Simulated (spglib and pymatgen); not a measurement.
Simulated powder pattern, Co Kα, λ = 1.79026 Å (kinematic, ideal powder, no thermal factors, no anomalous dispersion; the 14 strongest lines at most, above 1 %, up to 2θ = 90°):

```json
[
 {"2θ (°)": "26.11", "I/Imax (%)": "4.0"},
 {"2θ (°)": "37.26", "I/Imax (%)": "100"},
 {"2θ (°)": "46.07", "I/Imax (%)": "1.7"},
 {"2θ (°)": "53.72", "I/Imax (%)": "33"},
 {"2θ (°)": "60.68", "I/Imax (%)": "1.1"},
 {"2θ (°)": "67.20", "I/Imax (%)": "37"},
 {"2θ (°)": "79.43", "I/Imax (%)": "20"}
]
```

Which structure gives this pattern?
(A) SrTcO3, Pm-3m (No. 221), a = b = c = 3.9624 Å, α = β = γ = 90.00°
(B) SrTcO3, Pnma (No. 62), a = 5.5482 Å, b = 7.9770 Å, c = 5.6161 Å, α = β = γ = 90.00°
(C) SrTcO3, Imma (No. 74), a = 5.5874 Å, b = 7.9164 Å, c = 5.6770 Å, α = β = γ = 90.00°

A, SrTcO3, Pm-3m (No. 221), a = b = c = 3.9624 Å, α = β = γ = 90.00°

Other candidates: SrTcO3, DFT-relaxed, Materials Project mp-1079334; SrTcO3, DFT-relaxed, Materials Project mp-1188414.

Coordinates from mp-12631 of the Materials Project (computed, not measured). Worked out with spglib and pymatgen to 0.01 Å.
